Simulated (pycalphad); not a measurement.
An equivalent pycalphad script:

```python
from pycalphad import Database, equilibrium, calculate, variables as v
import numpy as np
db = Database('COST507.tdb')
comps = ['SN', 'ZN', 'VA']
phases = ['BCT_A5', 'HCP_ZN', 'LIQUID']
eq = equilibrium(db, comps, phases, {v.X('ZN'): 0.0076, v.T: np.arange(650, 299, -10), v.P: 101325, v.N: 1}, output=['HM', 'SM'])
```

CALPHAD calculation (pycalphad, COST 507 light-alloy database (1999)), 1 atm. The database dates from 1999; later assessments differ in places, in temperatures and in the compounds included. Phase fractions are per mole of atoms.

Results at three of the temperatures:

```
T = 480.00 K, P = 101325 Pa, N = 1 mol of atoms
G = -25864 J/mol, H = 5520 J/mol, S = 65.38 J/(mol K)  (SER reference)
chemical potentials (J/mol): Sn -25890, Zn -22496
phase             fraction      x(Sn)      x(Zn)
BCT_A5              0.9655     0.9956     0.0044
LIQUID              0.0345     0.9023     0.0977
```

```
T = 360.00 K, P = 101325 Pa, N = 1 mol of atoms
G = -18571 J/mol, H = 1726 J/mol, S = 56.38 J/(mol K)  (SER reference)
chemical potentials (J/mol): Sn -18597, Zn -15141
phase             fraction      x(Sn)      x(Zn)
BCT_A5              0.9951     0.9973     0.0027
HCP_ZN              0.0049   2.47e-05     1.0000
```

```
T = 310.00 K, P = 101325 Pa, N = 1 mol of atoms
G = -15854 J/mol, H = 336 J/mol, S = 52.22 J/(mol K)  (SER reference)
chemical potentials (J/mol): Sn -15876, Zn -12911
phase             fraction      x(Sn)      x(Zn)
BCT_A5              0.9940     0.9984     0.0016
HCP_ZN              0.0060   3.31e-06     1.0000
```

Changes of the phase set, refined by bisection:

| T (°C) | phases above | phases below |
|---|---|---|
| 229.8 | LIQUID | BCT_A5 + LIQUID |
| 198.5 | BCT_A5 + LIQUID | BCT_A5 + HCP_ZN |

HCP_ZN is hcp (Zn); BCT_A5 is bct (Sn).
